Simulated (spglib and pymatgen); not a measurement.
DyCoB₄: orthorhombic, a = 5.8853 Å, b = 11.3992 Å, c = 3.3955 Å, α = 90.00°, β = 90.00°, γ = 90.00°.

**Question.** Give the spacings of the planes (0 -1 2) and (2 2 -1) and the angle between them.

**Answer.** d(0 -1 2) = 1.679 Å, d(2 2 -1) = 2.072 Å, angle between normals 131.1°; both lie in the zone [-3 4 2].

**Question.** Give the spacings of the planes (331) and (3 1 -2) and the angle between them.

**Answer.** d(331) = 1.551 Å, d(3 1 -2) = 1.276 Å, angle between normals 77.5°; both lie in the zone [-7 9 -6].

**Question.** Give the spacings of the planes (2 -2 3) and (1 3 -1) and the angle between them.

**Answer.** d(2 -2 3) = 1.039 Å, d(1 3 -1) = 2.326 Å, angle between normals 126.9°; both lie in the zone [-7 5 8].

Coordinates from mp-1212868 of the Materials Project (computed, not measured). By spglib and pymatgen, symprec 0.01 Å.
